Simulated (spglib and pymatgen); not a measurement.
Space group I4/m (No. 87); a = b = 8.3099 Å, c = 9.1629 Å, α = β = γ = 90.00°

```csv
atom,site,symmetry,x,y,z
Cs,4d,-4..,0.0000,0.5000,0.2500
Cs,4e,4..,0.0000,0.0000,0.2672
H,8h,m..,0.2418,0.0861,0.0000
S,8h,m..,0.2418,0.2487,0.0000
```

### Question
What layers does a cut along (110) meet, and what is the surface unit cell?

### Answer
Surface mesh 7.451 Å × 7.451 Å, angle 104.1°, area 53.84 Å². The stacking repeats (up to a lateral shift) every 5.876 Å. Layers (atoms within 0.1 Å grouped), per mesh:

```csv
layer,height (Å),atoms,gap to next (Å)
1,0.00,H,0.92
2,0.92,S2 Cs2,0.92
3,1.83,H,1.01
4,2.84,H,1.01
5,3.85,S2 Cs2,1.01
6,4.86,H,1.01
```

The structure is the DFT-relaxed one (GGA, GGA+U or r2SCAN) of Materials Project entry mp-1183955. By spglib and pymatgen, symprec 0.01 Å.
